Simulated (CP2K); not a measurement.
Input and output of a self-consistent single point for SrTe (Fm-3m, 2 atoms in the cell) (CP2K).

Computed with PBE, GPW, DZVP-MOLOPT-SR-GTH basis, GTH-PBE potentials (GTH_POTENTIALS) (CP2K 2026.2).

```
SrTe
1.0
    4.71781     0.00000     0.00000
    2.35890     4.08574     0.00000
    2.35890     1.36191     3.85207
Sr Te
1 1
Direct
  0.00000   0.00000   0.00000
  0.50000   0.50000   0.50000
```

Reference input (self-consistent single point, DFT PBE, GPW, DZVP-MOLOPT-SR-GTH basis, GTH-PBE potentials (GTH_POTENTIALS)): CUTOFF = 500 Ry; REL_CUTOFF = 50 Ry; SMEAR/METHOD = FERMI_DIRAC; ELECTRONIC_TEMPERATURE = 116.05 K; KPOINTS/SCHEME = MONKHORST-PACK 9 9 9; XC_FUNCTIONAL = PBE; Sr/BASIS_SET = DZVP-MOLOPT-SR-GTH-q10; Sr/POTENTIAL = GTH-PBE-q10; Te/BASIS_SET = DZVP-MOLOPT-SR-GTH-q6; Te/POTENTIAL = GTH-PBE-q6; METHOD = GPW; EPS_DEFAULT = 1e-10. This run's input differs from it in these lines:

```diff
@@ -40,3 +40,4 @@
     &KPOINTS
-      SCHEME MONKHORST-PACK 9 9 9
+      SCHEME MONKHORST-PACK 6 6 6
+      GAMMA_CENTERED T
     &END KPOINTS
```

Output, abridged:

```
 SCF WAVEFUNCTION OPTIMIZATION

  Step     Update method      Time    Convergence         Total energy    Change
     1 NoMix/Diag. 0.30E+00      -     1.87215875       -39.1125848637 -3.91E+01
     2 Broy./Diag. 0.30E+00      -     0.03016588       -38.8557636085  2.57E-01
     3 Broy./Diag. 0.30E+00      -     0.08879797       -38.9302866412 -7.45E-02
     4 Broy./Diag. 0.30E+00      -     0.00354947       -39.0059942940 -7.57E-02
     5 Broy./Diag. 0.30E+00      -     0.00245732       -39.0176454774 -1.17E-02
     6 Broy./Diag. 0.30E+00      -     0.00020907       -39.0169919181  6.54E-04
   [... 2 lines left out ...]
     9 Broy./Diag. 0.30E+00      -     0.00003241       -39.0150403039 -1.34E-04
    10 Broy./Diag. 0.30E+00      -     0.00001036       -39.0151859425 -1.46E-04
    11 Broy./Diag. 0.30E+00      -     0.00000124       -39.0152162182 -3.03E-05
    12 Broy./Diag. 0.30E+00      -     0.00000016       -39.0152179119 -1.69E-06
  *** SCF run converged in    12 steps ***

  Overlap energy of the core charge distribution:               0.00000000000000
  Self energy of the core charge distribution:                -76.43133524945873
  Core Hamiltonian energy:                                     16.55432201795678
  Hartree energy:                                              27.09097753918484
  Exchange-correlation energy:                                 -6.22918221955416
  Electronic entropic energy:                                  -0.00000000000000
  Fermi energy:                                                 0.17082340650110

  Total energy:                                               -39.01521791187127
  Total energy (extrapolated to T->0):                        -39.01521791187127

   [... lines left out ...]

 STRESS| Analytical stress tensor [bar]
 STRESS|                        x                   y                   z
 STRESS|      x        8.71208201795E+03   1.02968059741E-01   7.28092863076E-02
 STRESS|      y        1.02968059741E-01   8.71192750884E+03   2.73305649897E-02
 STRESS|      z        7.28092863076E-02   2.73305649897E-02   8.71275438179E+03
 STRESS| 1/3 Trace                                             8.71225463619E+03
```

The run converged in 12 iterations. Against the reference run the free energy is nearly the same (within 1 meV/atom), the pressure hardly changes (0.86 to 0.87 GPa) and the gap on the mesh goes from 2.130 to 2.090 eV.

The starting cell has typed, rounded lattice constants, without a prior relaxation at this level. Its lattice was rescaled by a random factor within 2.5 % of one. Spin-orbit coupling is off. Values carry the incompleteness of an atom-centred basis.
